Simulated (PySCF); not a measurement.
Computed shifts of a molecule C4H8Si, PBE/pcSseg-1 (PySCF), GIAO, gas phase, equivalent atoms averaged, in ppm (number of nuclei): ²⁹Si: -31.9 (1). ¹³C: 145.6 (2), 143.0 (2). ¹H: 6.64 (2), 6.60 (4), 4.87 (2). References: ²⁹Si against TMS (σ = 335.4 ppm); ¹³C against TMS (σ = 182.0 ppm); ¹H against TMS (σ = 31.49 ppm), references at their B3LYP-D3(BJ)/def2-TZVP geometries, non-relativistic. Geometry optimised at ωB97X-D3(BJ)/def2-SVP. The values are those of a single conformer.

Which structure fits?
(A) C=C[SiH2]C=C
(B) C#C[SiH2]CC
(C) C1=CC[SiH2]C1
(D) CC1=C[SiH2]C1

A, C=C[SiH2]C=C
